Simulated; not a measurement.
Band structure of BAs (P1, 2 atoms in the cell).

```xyz
2
Lattice="0.0000 2.4096 2.4096 2.4096 0.0000 2.4096 2.4096 2.4096 0.0000" Properties=species:S:1:pos:R:3 pbc="T T T"
B      1.1956     1.2119     1.2180
As     0.0092    -0.0071    -0.0132
```

Method of the run: PBE, PAW files (plane waves).

Settings: kpoints.mp_grid.grid = 9 9 9; hamiltonian.xc = pbe; hamiltonian.pseudopotentials = {kind: paw} (the program's default PAW files); scf.occupations.method = fixed; kpoints.band_path.npoints = 8.

The starting cell comes from a database of computed structures (which also holds hypothetical and non-ambient phases and stackings), without a prior relaxation at this level. Its atoms were displaced at random from the sites of space group no. 216.

Problem. Predict the gap along the standard path and the places of the band edges.

Solution. The gap along the path is 1.03 eV, from Γ to a point between Γ and X; the smallest direct gap on it is 2.91 eV.

Levels in eV from the top of the valence band on the path, bands 6 to 12:
| point | 6 | 7 | 8 | 9 | 10 | 11 | 12 |
|---|---|---|---|---|---|---|---|
| Γ | -15.35 | -0.46 | -0.10 | 0.00 | 2.91 | 2.99 | 3.28 |
| X | -11.31 | -8.56 | -4.18 | -4.12 | 1.23 | 1.33 | 10.91 |
| W | -11.17 | -8.12 | -5.52 | -5.21 | 5.05 | 5.60 | 6.59 |
| K | -11.38 | -8.15 | -5.91 | -3.64 | 1.78 | 5.36 | 8.98 |
| L | -12.60 | -8.73 | -2.12 | -1.82 | 2.32 | 4.33 | 4.77 |
| U | -11.37 | -8.17 | -5.93 | -3.61 | 1.82 | 5.33 | 8.94 |

Keys are those of the program.
